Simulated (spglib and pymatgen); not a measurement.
# Er₅Ge₃C in P6₃/mcm

Space group P6₃/mcm (No. 193); a = b = 8.366 Å, c = 6.390 Å, α = β = 90.00°, γ = 120.00°

| atom | site | symmetry | x | y | z |
|---|---|---|---|---|---|
| Er | 4d | 3.2 | 0.3333 | 0.6667 | 0.0000 |
| Er | 6g | m2m | 0.2199 | 0.2199 | 0.2500 |
| Ge | 6g | m2m | 0.5914 | 0.5914 | 0.2500 |
| C | 2b | -3.m | 0.0000 | 0.0000 | 0.0000 |

In the conventional cell, repeated periodically, the Ge atom at (0.5914, 0.5914, 0.2500) of the first cell is replaced by Sc; no atom relaxes.

**Question.** Give the symmetry of the changed crystal and its independent sites.

**Answer.** Orthorhombic, point group mm2 (order 4, from 24), Pearson symbol oS36. Sites in one of the equivalent settings:

Space group Amm2 (No. 38); a = 6.3901 Å, b = 14.4896 Å, c = 8.3656 Å, α = 90.00°, β = 90.00°, γ = 90.00°

```csv
atom,site,symmetry,x,y,z
Er,8f,1,0.2500,0.3333,0.0000
Er,4d,m..,0.0000,0.3901,0.3901
Er,4e,m..,0.5000,0.1099,0.1099
Er,2b,mm2,0.5000,0.5000,0.2801
Er,2a,mm2,0.0000,0.0000,0.2199
Ge,4d,m..,0.0000,0.2043,0.2043
Ge,4e,m..,0.5000,0.2957,0.2957
Ge,2b,mm2,0.5000,0.5000,0.9086
Sc,2a,mm2,0.0000,0.0000,0.5914
C,4c,.m.,0.2500,0.0000,0.0000
```

Structure: Materials Project mp-1105712, relaxed with DFT. By spglib and pymatgen, symprec 0.01 Å.
